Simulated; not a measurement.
# How a calculation on Ti2Pd (Fd-3m, 6 atoms in the cell) responds to its settings

```yaml
crystal:
  lattice:
    - [0.00000, 3.83022, 3.83022]
    - [3.83022, 0.00000, 3.83022]
    - [3.83022, 3.83022, 0.00000]
  atoms:
    - { symbol: Ti, position: [0.12500, 0.12500, 0.12500] }
    - { symbol: Ti, position: [0.62500, 0.12500, 0.12500] }
    - { symbol: Ti, position: [0.12500, 0.62500, 0.12500] }
    - { symbol: Ti, position: [0.12500, 0.12500, 0.62500] }
    - { symbol: Pd, position: [0.75000, 0.75000, 0.75000] }
    - { symbol: Pd, position: [0.50000, 0.50000, 0.50000] }
```

Base run A: PBE run with an electronic-structure code, self-consistent single point.

Its settings: basis.ecutwfc = 420 eV; kpoints.mp_grid.grid = 10 10 10; hamiltonian.xc = pbe; hamiltonian.pseudopotentials = {kind: paw} (the program's default PAW files); scf.occupations.method = cold; scf.occupations.width = 0.2 eV.

The starting cell was generated: these elements placed on a structure prototype, without a prior relaxation; it need not be a known phase or ordering of this composition. Its lattice was rescaled by a random factor within 2.5 % of one. Spin polarisation is off. In the base run, with a pressure of about -13 GPa the cell is away from its equilibrium volume at this level. The program's pressure includes its estimate of the finite-basis (Pulay) stress.

A dash stands where there is no value to compare (another energy zero or no entropy term, no result, no spin, no clean gap, or a mesh too coarse for one). 

Runs:
- B: hamiltonian.dispersion: default → d3bj [PBE-D3BJ]
- C: hamiltonian.dispersion: default → d3bjatm [PBE-D3BJ-ATM]
- D: hamiltonian.xc: pbe → revpbe; hamiltonian.dispersion: default → d3bjatm [revPBE-D3BJ-ATM]
- E: hamiltonian.dispersion: default → d4 [PBE-D4]

| run | pressure (GPa) | dispersion energy (eV/atom) |
|---|---|---|
| A | -13.29 | – |
| B | -18.13 | -0.544 |
| C | -17.19 | -0.489 |
| D | -19.30 | -0.966 |
| E | -15.29 | -0.246 |

Run C against A: The pressure goes from -13.29 to -17.19 GPa.

Run E against A: The pressure goes from -13.29 to -15.29 GPa.

Keys are those of the program.
